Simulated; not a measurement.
**Habitual settings against a tight run: BaNiSn3 (P1, 5 atoms in the cell)**

Self-consistent single point.

```yaml
crystal:
  lattice:
    - [-2.41899, 2.41899, 5.50554]
    - [2.41899, -2.41899, 5.50554]
    - [2.41899, 2.41899, -5.50554]
  atoms:
    - { symbol: Ba, position: [0.99940, 0.00288, 0.99681] }
    - { symbol: Ni, position: [0.67930, 0.65599, 0.02499] }
    - { symbol: Sn, position: [0.25403, 0.75149, 0.50041] }
    - { symbol: Sn, position: [0.74496, 0.25059, 0.49247] }
    - { symbol: Sn, position: [0.41060, 0.42736, 0.98532] }
```

Computed with PBEsol, PAW files made with PBE (plane waves).

Base settings: basis.ecutwfc = 420 eV; kpoints.mp_grid.grid = 5 5 6; hamiltonian.xc = pbesol; hamiltonian.pseudopotentials = {kind: paw} (the program's default PAW files); scf.occupations.method = cold; scf.occupations.width = 0.272 eV.

Tight run (finer mesh or higher cutoff; not a proven limit): basis.ecutwfc: 420 eV → 590 eV; kpoints.mp_grid.grid: 5 5 6 → 7 7 9; scf.convergence.dr2_threshold: default (1e-07 eV) → 1e-09 eV. It gave Fermi level (on the code's own zero) 11.21 eV; pressure -2.21 GPa; largest force (vector length) 0.589 eV/Å.

Quick runs, as changes from the base:
- A: the base itself
- B: basis.ecutwfc: 420 eV → 295 eV; kpoints.mp_grid.grid: 5 5 6 → 4 4 4; kpoints.mp_grid.shift: default → 0.5 0.5 0.5; scf.convergence.dr2_threshold: default (1e-07 eV) → 0.0001 eV
- C: basis.ecutwfc: 420 eV → 250 eV; kpoints.mp_grid.grid: 5 5 6 → 6 6 6
- D: basis.ecutwfc: 420 eV → 210 eV; kpoints.mp_grid.grid: 5 5 6 → 4 4 4; scf.occupations.width: 0.272 eV → 0.5 eV; kpoints.mp_grid.shift: default → 0.5 0.5 0.5; scf.convergence.dr2_threshold: default (1e-07 eV) → 0.001 eV
- E: kpoints.mp_grid.grid: 5 5 6 → 4 4 4; scf.occupations.width: 0.272 eV → 0.2 eV

Energies are extrapolated to zero smearing width, which holds to low order in the width alone.

The count of work is k-points × plane waves × bands × iterations; it is no time. 

Pressures in the table are the program's without its Pulay estimate, at a fixed set of plane waves; the tight run's value above holds the estimate.

The starting cell comes from a database of computed structures (which also holds hypothetical and non-ambient phases and stackings), without a prior relaxation at this level. Its atoms were displaced at random from the sites of space group no. 107. Spin polarisation is off.

```
run  energy less tight (meV/atom)  pressure less tight (GPa)  largest miss in a force vector (eV/Å)  count of work / tight
---  ----------------------------  -------------------------  -------------------------------------  ---------------------
A                             3.1                       0.03                                  0.031                   0.18
B                            89.1                      -5.93                                  0.226                  0.032
C                           775.1                     -32.31                                  0.179                   0.11
D                          3725.0                    -124.12                                  0.214                  0.017
E                           -18.6                      -0.21                                  0.128                  0.083
```

Among the runs at the tight run's level, the energy misses run from 3.1 to 3725.0 meV/atom.

Left out of this page: 1 run of the series outside the window shown, repeating another row's setting, or not comparable.

Keys are those of the program.
